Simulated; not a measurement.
## K3AuS (built on the sites of a database entry of K3AuO): following an unstable mode

Aim: this structure of K3AuS (built on the sites of a database entry of K3AuO) is to be tested for unstable modes, and one is followed downhill.

Program: an electronic-structure code. Level of theory: DFT PBEsol, scalar-relativistic, plane waves, PAW. Results are calculated unless marked as measured.

The structure was built from a prototype and need not be the compound's stable phase.

## Step 1: Set-up

The structure is cubic, space group Pm-3m (No. 221). Conventional cell: a = 5.912 Å, b = 5.912 Å, c = 5.912 Å, α = 90.00°, β = 90.00°, γ = 90.00°. Nearest to K lie 2 S at 2.96 Å. Nearest to Au lie 12 K at 4.18 Å. S has 6 K at 2.96 Å nearest. Farther neighbours and most contacts between anions are not listed.

## Step 2: Phonons on a q mesh

The cell comes from relaxations at this level that are not shown. Stability and thermal properties need the whole zone. Linear response on a 2×2×2 q mesh gives force constants as far as a supercell of that size would, and the tensors from the zone-centre run are typed in so that the long-range dipole term is interpolated apart.

File input.yaml:

```yaml
crystal:
  lattice:
    - [5.9119141002, 0.0, 0.0]
    - [0.0, 5.9119141002, 0.0]
    - [0.0, 0.0, 5.9119141002]
  atoms:
    - { symbol: K, position: [0.5, 0.5, 0.0] }
    - { symbol: K, position: [0.0, 0.5, 0.5] }
    - { symbol: K, position: [0.5, 0.0, 0.5] }
    - { symbol: Au, position: [0.0, 0.0, 0.0] }
    - { symbol: S, position: [0.5, 0.5, 0.5] }
kpoints:
  mp_grid: { grid: [4, 4, 4] }
hamiltonian:
  xc: pbesol
scf:
  occupations: { method: fixed }
output:
  eigenvalues: true
phonons:
  method: dfpt
  qmesh: [2, 2, 2]
  temperatures: { t_max: 1000, t_step: 50 }
  qpath:
    path:
      - [[0.0, 0.0, 0.0], [0.0, 0.5, 0.0], [0.5, 0.5, 0.0], [0.0, 0.0, 0.0], [0.5, 0.5, 0.5], [0.0, 0.5, 0.0]]
      - [[0.5, 0.5, 0.5], [0.5, 0.5, 0.0]]
    npoints: 10
  non_analytic_term:
    high_frequency_dielectric_tensor: [[3.47, 0.0, 0.0], [0.0, 3.47, 0.0], [0.0, 0.0, 3.47]]
    born_effective_charges:
      - { species: K, tensor: [[1.1104, 0.0, 0.0], [0.0, 1.1104, 0.0], [0.0, 0.0, 1.1676]] }
      - { species: K, tensor: [[1.1676, 0.0, 0.0], [0.0, 1.1104, 0.0], [0.0, 0.0, 1.1104]] }
      - { species: K, tensor: [[1.1104, 0.0, 0.0], [0.0, 1.1676, 0.0], [0.0, 0.0, 1.1104]] }
      - { species: Au, tensor: [[-1.232, 0.0, 0.0], [0.0, -1.232, 0.0], [0.0, 0.0, -1.232]] }
      - { species: S, tensor: [[-2.1565, 0.0, 0.0], [0.0, -2.1565, 0.0], [0.0, 0.0, -2.1565]] }
    source: "zone-centre run at this cell"
```

Launch:

```bash
$ dft run input.yaml --threads 8 --pin off --max-ram 14336MiB --backend cpu --events-out ev --progress --plain --runs-dir out
```

Numbers of over 12 decimals in the logs are rounded to 6 here.

Log:

```text
Engine: dft, aarch64-unknown-linux-gnu
Pseudopotentials: kind: paw
Pseudopotential: K, paw, valence charge 9, recommended cutoff 420 eV (normal), K.paw
Pseudopotential: Au, paw, valence charge 19, recommended cutoff 420 eV (normal), Au.paw
Pseudopotential: S, paw, valence charge 6, recommended cutoff 420 eV (normal), S.paw
Functional definition: PBEsol
  exchange = pbesol_x
  correlation = pbesol_c
Crystal: 5 atoms, lattice volume = 206.626 Å³
Basis set: ecut = 420 eV, 3959 PW (Γ), exchange–correlation on 80×80×80 points (8 copies of the dense FFT grid, shifted against one another)
Bands: 32, of which v1, the nominal top of the filled ones, is band 26 counted from 1 (25 counted from 0)
Symmetry: 48 space group operations
k-points: 10 of 64
Non-local potential: K, projectors of the file, l = 0: 3, l = 1: 2, l = 2: 2
Non-local potential: Au, projectors of the file, l = 0: 3, l = 1: 2, l = 2: 2, l = 3: 1
Non-local potential: S, projectors of the file, l = 0: 2, l = 1: 2, l = 2: 2
PAW form: soft (Blöchl's): semilocal exchange-correlation on the pseudo side does not see the compensation charge
PAW frozen core: K, regenerated for the run's functional, and the local potential with it (the file was generated under x = pbe(κ = 0.804, μ = 0.219515), c = pbe(β = 0.066725))
PAW frozen core: Au, regenerated for the run's functional, and the local potential with it (the file was generated under x = pbe(κ = 0.804, μ = 0.219515), c = pbe(β = 0.066725))
PAW frozen core: S, regenerated for the run's functional, and the local potential with it (the file was generated under x = pbe(κ = 0.804, μ = 0.219515), c = pbe(β = 0.066725))
PAW one-centre angular grid: K, 110 points (default); XC on 64 Gauss nodes
PAW one-centre angular grid: Au, 590 points (default); XC on 64 Gauss nodes
PAW one-centre angular grid: S, 110 points (default); XC on 64 Gauss nodes
Initial density: superposition of atomic densities (neutral atoms: chi_scale 0, normalization atom), corrected by the library's trained network
Initial wavefunctions: pseudopotential atomic-orbital guess
Functional: x = pbesol(κ = 0.804, μ = 0.123457), c = pbesol(β = 0.046)
SCF iter   1: F=—  HF=-18442.796872 eV  |F-HF|=—  |Δ(HF+E_count)|=         —  Δρ=2.04e-3  dr2=1.19e-2  ethr=1.77e-3  ⟨swp⟩=5.1  Hψ=1084  notcnv=0  defer=31
preconditioner: auto → Resta (q_TF=auto, 2.168 Å⁻¹)  ε∞=3.0  [insulator: Δε(μ)=1.587 eV  Ē_g=11.289 eV  n_scr=32 (ndim 8)  ℏωp=15.9 eV  f_vac=0.185  ε∞_Penn≈3.0]
SCF iter   2: F=—  HF=-18442.796645 eV  |F-HF|=—  |Δ(HF+E_count)|=   2.27e-4  Δρ=8.68e-4  dr2=1.75e-3  ethr=2.29e-5  ⟨swp⟩=2.2  Hψ=535  notcnv=0  defer=35
SCF iter   3: F=—  HF=-18442.797019 eV  |F-HF|=—  |Δ(HF+E_count)|=   3.73e-4  Δρ=3.40e-4  dr2=2.59e-4  ethr=3.36e-6  ⟨swp⟩=2.0  Hψ=514  notcnv=0  defer=35
SCF iter   4: F=—  HF=-18442.797185 eV  |F-HF|=—  |Δ(HF+E_count)|=   1.67e-4  Δρ=1.19e-4  dr2=6.08e-5  ethr=4.99e-7  ⟨swp⟩=2.0  Hψ=420  notcnv=0  defer=35
SCF iter   5: F=—  HF=-18442.797225 eV  |F-HF|=—  |Δ(HF+E_count)|=   3.94e-5  Δρ=4.32e-5  dr2=3.94e-6  ethr=1.17e-7  ⟨swp⟩=2.0  Hψ=395  notcnv=0  defer=22
SCF iter   6: F=—  HF=-18442.797226 eV  |F-HF|=—  |Δ(HF+E_count)|=   1.18e-6  Δρ=1.22e-5  dr2=4.12e-7  ethr=7.58e-9  ⟨swp⟩=2.0  Hψ=407  notcnv=0  defer=18
SCF iter   7: F=—  HF=-18442.797227 eV  |F-HF|=—  |Δ(HF+E_count)|=   1.19e-6  Δρ=2.65e-6  dr2=2.33e-8  ethr=7.93e-10  ⟨swp⟩=2.1  Hψ=487  notcnv=0  defer=18
SCF iter   8: F=—  HF=-18442.797227 eV  |F-HF|=—  |Δ(HF+E_count)|=   9.36e-8  Δρ=5.29e-7  dr2=6.33e-10  ethr=4.47e-11  ⟨swp⟩=2.0  Hψ=490  notcnv=0  defer=18
SCF iter   9: F=—  HF=-18442.797227 eV  |F-HF|=—  |Δ(HF+E_count)|=  8.69e-10  Δρ=1.40e-7  dr2=5.25e-11  ethr=1.22e-12  ⟨swp⟩=2.6  Hψ=544  notcnv=0  defer=18
SCF iter  10: F=-18442.797227 eV  HF=-18442.797227 eV  |F-HF|=3.64e-12  |Δ(HF+E_count)|=  7.28e-12  Δρ=1.61e-8  dr2=4.44e-13  ethr=1.00e-12  ⟨swp⟩=12.0  Hψ=1866  notcnv=0
SCF 1 converged in 10 iterations: F = -18442.797227 eV  dr2 = 4.44e-13
  greatest PAW one-centre occupation: 1.001 electrons in one spin orbital (limit 2), on the Au atom at site 3 (counted from 0), in its partial waves of l = 0
NSCF: frozen V_eff on 10 k-points
NSCF: frozen V_eff on 27 k-points
DFPT response loops at q = (0, 0, 0) (fractional): preconditioner auto → none (the input reference at scf.mixing.eps_inf says where Resta's filter doesn't serve); β = 0.50; Broyden in place of MSR1
NSCF: frozen V_eff on 54 k-points
DFPT response loops at q = (0, 0, -0.5) (fractional): mixed as the last ones told, above
NSCF: frozen V_eff on 54 k-points
DFPT response loops at q = (0, -0.5, -0.5) (fractional): mixed as the last ones told, above
NSCF: frozen V_eff on 54 k-points
DFPT response loops at q = (-0.5, -0.5, -0.5) (fractional): mixed as the last ones told, above
SCF converged after 10 iterations
Free energy (F): -18442.797227 eV
Harris-Foulkes:  -18442.797227 eV  (|F-HF|=3.64e-12)
Internal energy: -18442.797227 eV  (E = F + TS)
E sigma→0 (E₀):  -18442.797227 eV
Fermi energy:    2.470841 eV
--- Per-component energies (eV) ---
  E_band       = -853.135658
  E_kinetic    = 1477.012049
  E_local      = -5562.110441  (includes V_loc(G=0)·N_el)
  E_nonlocal   = 146.815018
  E_hartree    = 2198.345141
  E_xc         = -722.245103
  E_vxc        = -851.525254  (∫ρ·V_xc dr)
  E_paw        = -12436.677945  (= ΣΔE_a)
  E_vpaw       = -460.018667  (= ΣTr[D̂ρ^β])
  E_aug_tail   = 0.001362  (compensation charges beyond the density's cutoff)
  E_ewald      = -3544.632393
  E_core_change = 0.695084  (= ΣΔE_core)
  E_smearing   = -0.000000  (= −TS)
  E_closure    = 0.000000  (closes the sum)
  Σ components = -18442.797227   (vs F -18442.797227, Δ=0.00e0)
--- Band table (eV; the first three rows and the last of 10) ---
  k-point 0: bands = [... 22 lower, 0.8773, 2.4708, 2.4708, 2.4708, 6.6722, 6.6722, 6.6722, 6.7983, ... 2 higher]
  k-point 1: bands = [... 22 lower, 0.9363, 2.2063, 2.4534, 2.4534, 4.9440, 6.2972, 6.2972, 7.0950, ... 2 higher]
  k-point 2: bands = [... 22 lower, 1.0366, 2.0640, 2.4363, 2.4363, 4.1322, 6.0948, 6.0948, 7.6017, ... 2 higher]
  k-point 9: bands = [... 22 lower, 1.4602, 1.6883, 1.6883, 1.6883, 5.1873, 5.1873, 5.1873, 7.6499, ... 2 higher]
--- Phonons (Γ-DFPT): 4 representative perturbations + reference (Σ response iterations 13) ---
  ASR residual: 9.556e-5 → 0.000e0 eV/Å²; symmetrization residual: 5.169e-6 eV/Å²
  ASR residual per site (eV/Å²): 8.64e-6 8.64e-6 8.64e-6 4.76e-6 9.56e-5
  Γ frequencies (cm⁻¹): -33.87 -33.87 -33.87 -21.29 -21.29 -21.29 0.00 0.00 0.00 78.97 78.97 78.97 239.43 239.43 239.43
--- Phonons (arbitrary-q DFPT): 4 irreducible q on the 2×2×2 mesh ---
  q = [0.0000, 0.0000, 0.0000] (star 1, of the zone-centre solve; hermiticity 2.33e-6, symmetrization 2.46e-12): -33.87 -33.87 -33.87 -21.29 -21.29 -21.29 -0.00 0.00 0.00 78.97 78.97 78.97 239.43 239.43 239.43
  q = [0.0000, 0.0000, -0.5000] (star 3, 9 solved perturbations in 216 linear systems a pass and spin channel, the states on 27 of 64 k-point pairs; hermiticity 2.74e-6, symmetrization 3.75e-7): -28.61 -28.61 -21.74 -21.74 15.61 21.87 29.87 29.87 70.27 76.45 76.45 186.92 212.86 239.59 239.59
  q = [0.0000, -0.5000, -0.5000] (star 3, 9 solved perturbations in 216 linear systems a pass and spin channel, the states on 27 of 64 k-point pairs; hermiticity 3.92e-6, symmetrization 5.91e-7): -52.83 -35.56 -35.56 -11.86 23.34 23.34 42.58 42.58 68.52 90.36 168.95 199.91 199.91 200.51 239.69
  q = [-0.5000, -0.5000, -0.5000] (star 1, 4 solved perturbations in 81 linear systems a pass and spin channel, the states on 27 of 64 k-point pairs; hermiticity 1.58e-6, symmetrization 6.76e-7): -53.27 -53.27 -53.27 -29.81 -29.81 -29.81 68.35 68.35 68.35 168.80 168.80 201.92 201.92 201.92 206.92
  sum rule: each row above includes the acoustic sum rule's correction from the zone centre's row sums; it moved no ω² by more than (0.90 cm⁻¹)²
  mesh force constants: q→R imaginary residual 3.43e-18; ASR residual 9.556e-5 → 0.000e0 eV/Å²; symmetrization residual 2.665e-15 eV/Å²
  interpolated dispersion: 63 rows × 15 modes
  density of states and harmonic sums: on the 12×12×12 q-mesh, interpolated from the force constants of a 2×2×2 supercell (with the dipole–dipole term of supplied tensors)
  largest difference from the sums on the solved wave vectors: F 1.19e-1 eV, S 1.43e-4 and C_V 3.67e-5 eV/K
  zero-point energy: 0.077102 eV/cell   skipped modes (ω ≤ 0): 434, of them read as no rigid motion or as one in doubt: 431 (5.154e0 modes/cell left out, lowest -53.27 cm⁻¹)   left out of the sums: 3.44e-1 of the cell's modes: C_V's classical limit lies that fraction below 3 k_B per atom; for a crystal, a wire or a layer, F and S can be off by more, and a phonons.interpolated_qmesh denser along its periods is the remedy for the sampling
```

It took 1.8 min on 8 threads of Arm Neoverse N1, shared host; peak memory 1.2 GiB.

In the SCF lines HF is the Harris–Foulkes energy and dr2 the Hartree energy of the density residual, in eV; the loop may stop once dr2 is under the threshold and the program's other checks hold. Hψ counts applications of the Hamiltonian.

Numbers from this step:

```yaml
gap_on_the_k_mesh: 1.661 eV
volume_per_atom: 41.33 Å³
sum_rule_residual_before_enforcement: 9.56e-5 eV/Å²
lowest_frequency_on_the_path: -53.27 cm⁻¹
point_group: m-3m
highest_frequency_on_the_path_or_at_a_solved_wavevector: 262.3 cm⁻¹
highest_optical_mode_at_the_zone_centre_no_lo_to_term: 239.4 cm⁻¹
lowest_optical_zone_centre_mode: -33.87 cm⁻¹
lowest_mode_on_the_q_mesh_acoustic_modes_at_gamma_apart: -53.27 cm⁻¹
```

Frequencies (cm⁻¹) solved at each irreducible wavevector; negative means imaginary. Frequencies by wavevector, by row:

```csv
q in reciprocal lattice units,star,mode 1,mode 2,mode 3,mode 4,mode 13,mode 14,mode 15
0 0 0,1,-33.9,-33.9,-33.9,-21.3,239.4,239.4,239.4
0 0 -0.5,3,-28.6,-28.6,-21.7,-21.7,212.9,239.6,239.6
0 -0.5 -0.5,3,-52.8,-35.6,-35.6,-11.9,199.9,200.5,239.7
-0.5 -0.5 -0.5,1,-53.3,-53.3,-53.3,-29.8,201.9,201.9,206.9
```

Interpolated from a 2×2×2 q mesh, with the LO-TO term (at Γ the limit along the path; where Γ stands inside the path, tables give the limit on arrival). Phonon branches along the path, in cm⁻¹:

```csv
point,branch 1,branch 2,branch 3,branch 4,branch 12,branch 13,branch 14,branch 15
Γ,-34,-34,-21,-21,100,239,239,262
halfway,-32,-32,-19,-19,132,240,240,248
X,-29,-29,-22,-22,187,213,240,240
halfway,-46,-28,-26,-23,184,206,233,240
M,-53,-36,-36,-12,200,200,200,240
halfway,-42,-29,-28,-17,134,225,240,246
Γ,-34,-34,-21,-21,100,239,239,262
halfway,-41,-38,-38,-21,135,226,226,246
R,-53,-53,-53,-30,202,202,202,207
halfway,-47,-43,-36,-26,183,203,226,237
X,-29,-29,-22,-22,187,213,240,240
jump to R,-53,-53,-53,-30,202,202,202,207
halfway,-53,-44,-44,-27,196,201,201,232
M,-53,-36,-36,-12,200,200,200,240
```

Symmetry leaves 4 wavevectors to solve. The lowest mode among them, the acoustic zeros apart, lies at q = (-0.5, -0.5, -0.5) and is imaginary, 53.3i cm⁻¹, so the energy falls along it.

## Step 3: The mode frozen in, largest atomic shift 0 Å

The mode followed lies at q = (-0.5, -0.5, -0.5) with frequency 53.3i cm⁻¹ and is 3-fold degenerate, the softest among the wavevectors solved. At small amplitude the distorted cell has space group no. 74 by a symmetry search on the positions. The undistorted cell that holds it gives the zero of energy on the same k mesh.

System of this step: K3AuS (built on the sites of a database entry of K3AuO). The structure is cubic, space group Pm-3m (No. 221). The conventional cell has a = 5.912 Å, b = 5.912 Å, c = 5.912 Å, α = 90.00°, β = 90.00°, γ = 90.00°. K has 2 S at 2.96 Å nearest. Nearest to Au lie 12 K at 4.18 Å. S has 6 K at 2.96 Å nearest. Farther neighbours and most contacts between anions are not listed.

File input.yaml:

```yaml
crystal:
  lattice:
    - [5.9119141002, 5.9119141002, 0.0]
    - [5.9119141002, 0.0, 5.9119141002]
    - [5.9119141002, 0.0, -5.9119141002]
  atoms:
    - { symbol: K, position: [0.5, 0.0, 0.0] }
    - { symbol: K, position: [0.5, 0.5, 0.5] }
    - { symbol: K, position: [0.5, 0.0, 0.5] }
    - { symbol: K, position: [0.5, 0.5, 0.0] }
    - { symbol: K, position: [0.0, 0.5, 0.0] }
    - { symbol: K, position: [0.0, 0.0, 0.5] }
    - { symbol: Au, position: [0.0, 0.0, 0.0] }
    - { symbol: Au, position: [0.0, 0.5, 0.5] }
    - { symbol: S, position: [0.5, 0.25, 0.75] }
    - { symbol: S, position: [0.5, 0.75, 0.25] }
kpoints:
  mp_grid: { grid: [4, 4, 4] }
hamiltonian:
  xc: pbesol
scf:
  occupations: { method: gaussian, width: 0.02 }
output:
  forces: true
  stress: true
  eigenvalues: true
```

Log:

```text
[...]
Crystal: 10 atoms, lattice volume = 413.251 Å³
Basis set: ecut = 420 eV, 7991 PW (Γ), exchange–correlation on 120×120×120 points (8 copies of the dense FFT grid, shifted against one another)
Bands: 63, of which v1, the nominal top of the filled ones, is band 52 counted from 1 (51 counted from 0)
Symmetry: 96 space group operations
[...]
k-points: 8 of 64
[...]
k-point 0: bands = [... 48 lower, 1.6870, 2.4694, 2.4694, 2.4694, 5.1873, 5.1873, 5.1873, 6.6722, ... 5 higher]
  k-point 1: bands = [... 48 lower, 1.7911, 2.3327, 2.3327, 2.4260, 5.1661, 5.2410, 5.2410, 5.5349, ... 5 higher]
  k-point 2: bands = [... 48 lower, 2.0355, 2.0355, 2.1552, 2.1552, 5.0806, 5.0806, 5.4701, 5.4701, ... 5 higher]
  k-point 7: bands = [... 48 lower, 2.0056, 2.0056, 2.3958, 2.3958, 4.5217, 4.5217, 5.4200, 5.4200, ... 5 higher]
[key lines of the parts left out:]
SCF converged after 7 iterations
Free energy (F): -36885.596067 eV
Fermi energy:    3.300828 eV
P = ⅓ Tr σ = 0.0066 GPa (0.066 kbar)
```

It took 3.5 s on 8 threads; peak memory 1.2 GiB; 22 s of CPU time.

This step gave:

```
pressure                         : 0.006581 GPa
gap on the k-mesh                : 1.663 eV
energy from the undistorted cell : 0 meV/atom
```

At this level the gap is 1.66 eV on the k-mesh of the self-consistent run, which can miss the band edges.

## Step 4: The mode frozen in, largest atomic shift 0.6 Å

The atoms are moved along the unstable eigenvector, the largest shift by 0.6 Å, with the cell fixed.

File input.yaml:

```yaml
crystal:
  lattice:
    - [5.9119141002, 5.9119141002, 0.0]
    - [5.9119141002, 0.0, 5.9119141002]
    - [5.9119141002, 0.0, -5.9119141002]
  atoms:
    - { symbol: K, position: [0.5717642478, -0.0717642478, -0.0717642478] }
    - { symbol: K, position: [0.4282357522, 0.5717642478, 0.5717642478] }
    - { symbol: K, position: [0.5, 0.0358821239, 0.4641178761] }
    - { symbol: K, position: [0.5, 0.4641178761, 0.0358821239] }
    - { symbol: K, position: [0.0, 0.4641178761, 0.0358821239] }
    - { symbol: K, position: [0.0, 0.0358821239, 0.4641178761] }
    - { symbol: Au, position: [0.0, 0.0, 0.0] }
    - { symbol: Au, position: [0.0, 0.5, 0.5] }
    - { symbol: S, position: [0.5, 0.25, 0.75] }
    - { symbol: S, position: [0.5, 0.75, 0.25] }
kpoints:
  mp_grid: { grid: [4, 4, 4] }
hamiltonian:
  xc: pbesol
scf:
  occupations: { method: gaussian, width: 0.02 }
output:
  forces: true
  stress: true
  eigenvalues: true
```

Log:

```text
[...]
Crystal: 10 atoms, lattice volume = 413.251 Å³
Basis set: ecut = 420 eV, 7991 PW (Γ), exchange–correlation on 120×120×120 points (8 copies of the dense FFT grid, shifted against one another)
Bands: 63, of which v1, the nominal top of the filled ones, is band 52 counted from 1 (51 counted from 0)
Symmetry: 8 space group operations
[...]
k-points: 18 of 64
[...]
k-point 0: bands = [... 48 lower, 1.7962, 2.4210, 2.4610, 2.4763, 5.1435, 5.1553, 5.1713, 6.4675, ... 5 higher]
  k-point 1: bands = [... 48 lower, 1.8744, 2.3198, 2.3436, 2.4206, 5.1612, 5.2034, 5.2235, 5.5181, ... 5 higher]
  k-point 2: bands = [... 48 lower, 2.0819, 2.0974, 2.1790, 2.1807, 5.0676, 5.0752, 5.4204, 5.4419, ... 5 higher]
  k-point 17: bands = [... 48 lower, 2.0710, 2.0710, 2.4164, 2.4164, 4.5258, 4.5258, 5.4272, 5.4272, ... 5 higher]
[key lines of the parts left out:]
SCF converged after 7 iterations
Free energy (F): -36885.829341 eV
Fermi energy:    3.301324 eV
P = ⅓ Tr σ = -0.3320 GPa (-3.320 kbar)
```

The job ended after 6.7 s (8 threads; peak memory 1.5 GiB).

Numbers from this step:

```
pressure                         : -0.3320 GPa
gap on the k-mesh                : 1.650 eV
energy from the undistorted cell : -23.33 meV/atom
```

The energy, extrapolated to zero smearing, is -23.33 meV/atom against the undistorted cell.

The run ends at a pressure of -0.33 GPa, with forces up to 0.12 eV/Å.

## Step 5: Energy along the mode, all amplitudes (two of the runs are shown above)

An imaginary frequency means negative curvature, so the energy should fall and then rise again as anharmonic terms take over.

Numbers from this step:

```yaml
depth_at_the_lowest_point_sampled: 23.33 meV/atom
largest_atomic_shift_at_that_point: 0.6 Å
```

The energy from the parent by largest atomic shift:

```csv
largest atomic shift (Å),energy from the parent (meV/atom)
0.000,0
0.040,-0.13
0.080,-0.519
0.140,-1.58
0.220,-3.83
0.320,-7.85
0.450,-14.6
0.600,-23.3
```

Displacement at unit largest shift by atom:

```csv
atom,x (Å),y (Å),z (Å),size
K1,-0.707,0.707,0.000,1.000
K2,0.707,-0.707,0.000,1.000
K3,0.000,0.000,0.707,0.707
K4,0.000,0.000,-0.707,0.707
K5,0.000,0.000,-0.707,0.707
K6,0.000,0.000,0.707,0.707
Au7,0.000,0.000,0.000,0.000
Au8,0.000,0.000,0.000,0.000
S9,0.000,0.000,0.000,0.000
S10,0.000,0.000,0.000,0.000
```

The lowest of the steps tried is the last one, at 0.6 Å, 23.3 meV/atom below the parent; the bottom of the well need not coincide with a step.

(Part 1 of 2 ends here.)

[Logs are printed without paths, hosts, clocks, repeated set-up lines and the standing remarks that a program may print on its own settings, such as how far it seeks lower states.]

[Hosts, paths, dates, database ids (printed as entryN), source tags and the programs' standing remarks are cut or masked in the printed files.]
